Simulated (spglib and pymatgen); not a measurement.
TbGa₃Os: a form to analyse

The cell below is in an arbitrary setting: basis, origin, orientation and order of atoms are not standard.

```cif
data_Ga9Os3Tb3
_chemical_formula_sum 'Ga9 Os3 Tb3'
_space_group_name_H-M_alt 'P 1'
_space_group_IT_number 1
_cell_length_a 6.39535
_cell_length_b 6.39535
_cell_length_c 11.07707
_cell_angle_alpha 125.264
_cell_angle_beta 54.736
_cell_angle_gamma 90.000
loop_
_space_group_symop_operation_xyz
  'x, y, z'
loop_
_atom_site_label
_atom_site_type_symbol
_atom_site_fract_x
_atom_site_fract_y
_atom_site_fract_z
_atom_site_occupancy
Ga1 Ga 0.45307 0.95190 0.11683 1
Ga2 Ga 0.86981 0.95190 0.11683 1
Ga3 Ga 0.86981 0.36864 0.11683 1
Ga4 Ga 0.86981 0.53516 0.70009 1
Ga5 Ga 0.28655 0.53516 0.70009 1
Ga6 Ga 0.86981 0.95190 0.40846 1
Ga7 Ga 0.86981 0.95190 0.70009 1
Ga8 Ga 0.28655 0.95190 0.70009 1
Ga9 Ga 0.45307 0.36864 0.11683 1
Os1 Os 0.86981 0.45190 0.90846 1
Os2 Os 0.36981 0.95190 0.90846 1
Os3 Os 0.36981 0.45190 0.40846 1
Tb1 Tb 0.36981 0.95190 0.40846 1
Tb2 Tb 0.36981 0.45190 0.90846 1
Tb3 Tb 0.86981 0.45190 0.40846 1
```

### Question
Find the space group, the conventional cell and the occupied Wyckoff positions.

### Answer
Cubic, point group m-3m, Pearson symbol cP15; the primitive cell holds 15 atoms. Sites, in one of the equivalent choices of origin:

Space group Pm-3m (No. 221); a = b = c = 6.395 Å, α = β = γ = 90.00°

| atom | site | symmetry | x | y | z |
|---|---|---|---|---|---|
| Tb | 3d | 4/mm.m | 0.0000 | 0.0000 | 0.5000 |
| Ga | 1a | m-3m | 0.0000 | 0.0000 | 0.0000 |
| Ga | 8g | .3m | 0.2916 | 0.2916 | 0.2916 |
| Os | 3c | 4/mm.m | 0.0000 | 0.5000 | 0.5000 |

Coordinates from mp-18462 of the Materials Project (computed, not measured). By spglib and pymatgen, symprec 0.01 Å.
